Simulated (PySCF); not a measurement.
C4H14AlN, charge +1, doublet (typed; the unrestricted solution is spin-contaminated), at a GFN2-xTB geometry (such geometries of metal compounds can be far from the true shape) (a state made from the parent by changing its charge; the spin is typed, not shown lowest), with bond 17-8 at 1.6 times its length; HF/3-21G run with PySCF.

Input for PySCF:
```python
from pyscf import gto, scf

mol = gto.Mole()
mol.atom = '''
    Al    1.341997   -0.278987    0.996719
    H     1.169053   -1.852468    1.161171
    H     2.737100    0.160843    0.394649
    H     0.881122    0.618688    2.220825
    C    -1.893978   -0.207940    1.059088
    C    -1.160828   -0.650230   -0.190057
    N     0.036626    0.146730   -0.477264
    C     0.704252   -0.379898   -1.670948
    C    -0.221668    1.576737   -0.622442
    H    -1.186796   -0.116775    1.897705
    H    -2.396734    0.747670    0.933068
    H    -2.643985   -0.948990    1.324264
    H    -0.821812   -1.690598   -0.057431
    H    -1.841004   -0.640953   -1.052099
    H     1.036392   -1.407187   -1.482463
    H     1.581498    0.226555   -1.903603
    H    -0.359766   -0.380508   -3.057838
    H    -0.892141    1.780230   -1.460803
    H    -0.655197    1.978543    0.292095
    H     0.724259    2.092427   -0.799971
'''
mol.basis = '3-21g'
mol.charge = 1
mol.spin = 1
mol.verbose = 4
mol.build()

mf = scf.UHF(mol)
mf.init_guess = 'atom'
mf.kernel()
```

It wrote (shortened):

```
PySCF version 2.14.0

[INPUT] verbose = 4
[INPUT] num. atoms = 20
[INPUT] num. electrons = 57
[INPUT] charge = 1
[INPUT] spin (= nelec alpha-beta = 2S) = 1
[INPUT] symmetry False subgroup None
[INPUT] Mole.unit = angstrom
[INPUT] Symbol           X                Y                Z      unit          X                Y                Z       unit  Magmom
[...]
nuclear repulsion = 332.217178123309
number of shells = 60
number of NR pGTOs = 144
number of NR cGTOs = 86
basis = 3-21g
ecp = {}

******** <class 'pyscf.scf.uhf.UHF'> ********
method = UHF
initial guess = atom
damping factor = 0
level_shift factor = 0
DIIS = <class 'pyscf.scf.diis.CDIIS'>
diis_start_cycle = 1
diis_space = 8
diis_damp = 0
SCF conv_tol = 1e-09
SCF conv_tol_grad = None
SCF max_cycles = 50
direct_scf = True
direct_scf_tol = 1e-13
number electrons alpha = 29  beta = 28
Set gradient conv threshold to 3.16228e-05
Spherically averaged atomic HF for {'C', 'Al', 'N', 'H'}

******** <class 'pyscf.scf.atom_hf.AtomSphAverageRHF'> ********
method = AtomSphAverageRHF
initial guess = minao
damping factor = 0
level_shift factor = 0
DIIS = <class 'pyscf.scf.diis.CDIIS'>
diis_start_cycle = 1
diis_space = 8
diis_damp = 0
SCF conv_tol = 1e-09
SCF conv_tol_grad = None
SCF max_cycles = 50
direct_scf = True
direct_scf_tol = 1e-13
atom = Al
Set gradient conv threshold to 3.16228e-05
Initial guess from minao.
init E= -240.240496319342
cycle= 1 E= -240.448261376947  delta_E= -0.208  |g|=    0  |ddm|= 0.365
cycle= 2 E= -240.448360859256  delta_E= -9.95e-05  |g|=    0  |ddm|= 0.0258
cycle= 3 E= -240.448362343349  delta_E= -1.48e-06  |g|=    0  |ddm|= 0.00375
cycle= 4 E= -240.448362371887  delta_E= -2.85e-08  |g|=    0  |ddm|= 0.000849
cycle= 5 E= -240.448362372348  delta_E= -4.61e-10  |g|=    0  |ddm|= 0.000102
Extra cycle  E= -240.448362372348  delta_E= 5.68e-14  |g|=    0  |ddm|= 6.55e-07
Atomic HF for atom  Al  converged. SCF energy = -240.448362372348

******** 1 electron system ********
Atomic HF for atom  H  converged. SCF energy = -0.496198609380939

******** <class 'pyscf.scf.atom_hf.AtomSphAverageRHF'> ********
method = AtomSphAverageRHF
initial guess = minao
damping factor = 0
level_shift factor = 0
DIIS = <class 'pyscf.scf.diis.CDIIS'>
diis_start_cycle = 1
diis_space = 8
diis_damp = 0
SCF conv_tol = 1e-09
SCF conv_tol_grad = None
SCF max_cycles = 50
direct_scf = True
direct_scf_tol = 1e-13
atom = C
Set gradient conv threshold to 3.16228e-05
Initial guess from minao.
init E= -37.0511734903473
[...]
cycle= 21 E= -453.010870729941  delta_E= -7.34e-05  |g|= 0.0149  |ddm|= 0.0222
cycle= 22 E= -453.011933935172  delta_E= -0.00106  |g|= 0.012  |ddm|= 0.0659
cycle= 23 E= -453.011248055216  delta_E= 0.000686  |g|= 0.0109  |ddm|= 0.0427
cycle= 24 E= -453.009761629982  delta_E= 0.00149  |g|= 0.0108  |ddm|= 0.111
cycle= 25 E= -453.009252745171  delta_E= 0.000509  |g|= 0.0111  |ddm|= 0.0437
cycle= 26 E= -453.010782179924  delta_E= -0.00153  |g|= 0.0132  |ddm|= 0.129
cycle= 27 E= -453.009336126544  delta_E= 0.00145  |g|= 0.0129  |ddm|= 0.123
cycle= 28 E= -453.009081128064  delta_E= 0.000255  |g|= 0.0148  |ddm|= 0.0208
cycle= 29 E= -453.009360516061  delta_E= -0.000279  |g|= 0.0128  |ddm|= 0.0316
cycle= 30 E= -453.009161317601  delta_E= 0.000199  |g|= 0.0134  |ddm|= 0.0219
cycle= 31 E= -453.009806005777  delta_E= -0.000645  |g|= 0.0123  |ddm|= 0.054
cycle= 32 E= -453.009881262709  delta_E= -7.53e-05  |g|= 0.0113  |ddm|= 0.00799
cycle= 33 E= -453.008987401355  delta_E= 0.000894  |g|= 0.00962  |ddm|= 0.0789
cycle= 34 E= -453.010687941198  delta_E= -0.0017  |g|= 0.0113  |ddm|= 0.141
cycle= 35 E= -453.010201802829  delta_E= 0.000486  |g|= 0.00976  |ddm|= 0.0408
cycle= 36 E= -453.009959705981  delta_E= 0.000242  |g|= 0.00964  |ddm|= 0.0208
cycle= 37 E= -453.007903716527  delta_E= 0.00206  |g|= 0.0137  |ddm|= 0.17
cycle= 38 E= -453.010333375994  delta_E= -0.00243  |g|= 0.0117  |ddm|= 0.205
cycle= 39 E= -453.01012874888  delta_E= 0.000205  |g|= 0.0115  |ddm|= 0.0165
cycle= 40 E= -453.009900860156  delta_E= 0.000228  |g|= 0.0115  |ddm|= 0.0197
cycle= 41 E= -453.00937302376  delta_E= 0.000528  |g|= 0.012  |ddm|= 0.0473
cycle= 42 E= -453.009365671684  delta_E= 7.35e-06  |g|= 0.0119  |ddm|= 0.00669
cycle= 43 E= -453.009154660813  delta_E= 0.000211  |g|= 0.0125  |ddm|= 0.0181
cycle= 44 E= -453.009156462058  delta_E= -1.8e-06  |g|= 0.0126  |ddm|= 0.0025
cycle= 45 E= -453.008952495912  delta_E= 0.000204  |g|= 0.0135  |ddm|= 0.0172
cycle= 46 E= -453.007863039446  delta_E= 0.00109  |g|= 0.0178  |ddm|= 0.0863
cycle= 47 E= -453.012269727317  delta_E= -0.00441  |g|= 0.0165  |ddm|= 0.332
cycle= 48 E= -453.009088056459  delta_E= 0.00318  |g|= 0.016  |ddm|= 0.231
cycle= 49 E= -453.008917641449  delta_E= 0.00017  |g|= 0.0159  |ddm|= 0.0157
cycle= 50 E= -453.008956336018  delta_E= -3.87e-05  |g|= 0.0158  |ddm|= 0.0038
SCF not converged.
SCF energy = -453.008956336018 after 50 cycles  <S^2> = 0.96618912  2S+1 = 2.2056193
```

The run did not converge; its last values are not results.
